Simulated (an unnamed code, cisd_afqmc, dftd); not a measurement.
Species: ReO3Cl, charge 0, singlet. ReO3Cl (SMILES [O]=[Re](=[O])(=[O])[Cl]).
B3LYP-D3(BJ)/def2-TZVP minimum from the unnamed code:
```xyz
5

Re     0.1768    -0.0116    -0.1160
O      1.2024     1.2886     0.2792
O      0.9737    -1.4807     0.2084
O     -0.2220     0.0636    -1.7694
Cl    -1.6996     0.1118     1.1149
```
Charge 0, spin multiplicity 1.

Wanted: atomisation energy (electronic, to ground-state atoms), in kcal/mol. UHF or UKS for unpaired electrons; spin-orbit terms are left out. Cores are frozen in correlated methods (noble-gas shells, and filled d and f shells in the p block). Past Kr the def2 sets carry scalar-relativistic core potentials. AFQMC is phaseless with a CISD trial state; ± is one standard error, without the phaseless bias. Outlying blocks are dropped, and bars are widened where a walk drifts. Over all cases where full CI ran beside it in this data, AFQMC minus full CI had a median of +0.1 mEh and passed +0.4 mEh in a tenth of the cases. CBS(X,Y): correlation extrapolated as X^-3, Hartree-Fock from the larger set. A bracket is a step between two methods taken in the basis named. The T1 diagnostic of ClO3Re ([O]=[Re](=[O])(=[O])[Cl], singlet) reaches 0.027 in the sets run. The UHF reference of Re ([Re], sextet) is spin-contaminated (<S^2> up to 0.05 over the pure value in the sets run).

```json
[
 {"level": "HF/def2-SVP", "program": "unnamed code", "atomisation energy (kcal/mol)": "166.8"},
 {"level": "PBE-D3(BJ)/def2-TZVPD", "program": "unnamed code + dftd3", "atomisation energy (kcal/mol)": "580.4"},
 {"level": "PBE-D4/def2-TZVPD", "program": "unnamed code + dftd4", "atomisation energy (kcal/mol)": "581.0"},
 {"level": "r2SCAN-D3(BJ)/def2-TZVPD", "program": "unnamed code + dftd3", "atomisation energy (kcal/mol)": "542.6"},
 {"level": "B3LYP/def2-TZVPD", "program": "unnamed code", "atomisation energy (kcal/mol)": "511.1"},
 {"level": "PBE0-D3(BJ)/def2-TZVPD", "program": "unnamed code + dftd3", "atomisation energy (kcal/mol)": "513.1"},
 {"level": "CAM-B3LYP-D4/def2-TZVPD", "program": "unnamed code + dftd4", "atomisation energy (kcal/mol)": "508.8"},
 {"level": "wB97M-V/def2-TZVPD", "program": "unnamed code", "atomisation energy (kcal/mol)": "499.8"},
 {"level": "MP2/def2-TZVPP", "program": "unnamed code", "atomisation energy (kcal/mol)": "576.9"},
 {"level": "CCSD(T)/def2-TZVPP", "program": "unnamed code", "atomisation energy (kcal/mol)": "502.1"},
 {"level": "CCSD(T)/CBS(def2-TZVPP,def2-QZVPP)", "program": "unnamed code", "atomisation energy (kcal/mol)": "519.1"},
 {"level": "AFQMC/CISD/def2-TZVPP", "program": "cisd_afqmc", "atomisation energy (kcal/mol)": "503.4 ± 0.5"},
 {"level": "CCSD(T)/CBS(def2-TZVPP,def2-QZVPP) + [AFQMC/CISD - CCSD(T)]/def2-TZVPP", "program": "unnamed code + cisd_afqmc", "atomisation energy (kcal/mol)": "520.4 ± 0.5"}
]
```
